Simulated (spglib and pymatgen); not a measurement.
**Er5Si4 in Pnma**

```cif
data_Er20Si16
_chemical_formula_sum 'Er20 Si16'
_space_group_name_H-M_alt 'Pnma'
_space_group_IT_number 62
_space_group_name_Hall '-P 2ac 2n'
_cell_length_a 7.34208
_cell_length_b 14.37300
_cell_length_c 7.60011
_cell_angle_alpha 90.000
_cell_angle_beta 90.000
_cell_angle_gamma 90.000
loop_
_atom_site_label
_atom_site_type_symbol
_atom_site_symmetry_multiplicity
_atom_site_Wyckoff_symbol
_atom_site_fract_x
_atom_site_fract_y
_atom_site_fract_z
_atom_site_occupancy
Er1 Er 8 d 0.02881 0.59899 0.18239 1
Er2 Er 8 d 0.31738 0.12326 0.17957 1
Er3 Er 4 c 0.14777 0.25000 0.51069 1
Si1 Si 8 d 0.14697 0.03991 0.47153 1
Si2 Si 4 c 0.23340 0.75000 0.37055 1
Si3 Si 4 c 0.01954 0.25000 0.10487 1
```

**Question.** How many optical modes are there at Γ, of which symmetry, and which show in IR and Raman spectra?

**Answer.** Point group mmm, 36 atoms in the primitive cell, 108 modes. Γ = 15Ag + 12B1g + 15B2g + 12B3g + 12Au + 15B1u + 12B2u + 15B3u. Acoustic: B1u + B2u + B3u. IR active: 14B1u + 11B2u + 14B3u. Raman active: 15Ag + 12B1g + 15B2g + 12B3g. Silent: 12Au. (Labels as in phonopy's character tables, standard setting.)

Structure: Materials Project mp-568446, relaxed with DFT. (spglib and pymatgen; tolerance 0.01 Å.)
